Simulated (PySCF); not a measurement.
CH₆AlAsO, SMILES C[O][AlH][AsH2]. Atoms are numbered in the order given.

```xyz
10

Al    -0.9178    -0.3366     0.0509
As     0.7803     1.3081     0.4673
H      1.7675     0.2329     0.8888
H      0.2696     1.5303     1.8830
H     -2.4352    -0.1880     0.4889
O     -0.4442    -1.7053    -0.8378
C     -1.0423    -2.8588    -1.3540
H     -0.9183    -2.8996    -2.4507
H     -0.5675    -3.7620    -0.9313
H     -2.1260    -2.9106    -1.1333
```
Charge 0, spin multiplicity 1.

Coordinates come from a ωB97X-D3(BJ)/def2-SVP optimisation. The structure was generated by enumeration; whether it is a known compound was not checked. One conformer was computed; it need not be the lowest.

These are PySCF with B3LYP/pcSseg-1 values and carry that method's errors.

GIAO shieldings, no solvent; atoms listed in one row are averaged. δ = σ(ref) − σ: ⁷⁵As against AsH3 (σ = 1863.6 ppm); ¹H against TMS (σ = 31.68 ppm); ¹⁷O against H2O (σ = 333.8 ppm); ¹³C against TMS (σ = 181.3 ppm), references at their B3LYP-D3(BJ)/def2-TZVP geometries, non-relativistic.

```tsv
nucleus	atoms	count	δ (ppm)
⁷⁵As	As2	1	-108.6
¹H	H5	1	5.47
¹H	H8, H9, H10	3	4.40
¹H	H3	1	1.60
¹H	H4	1	1.23
¹⁷O	O6	1	94.3
¹³C	C7	1	59.3
```
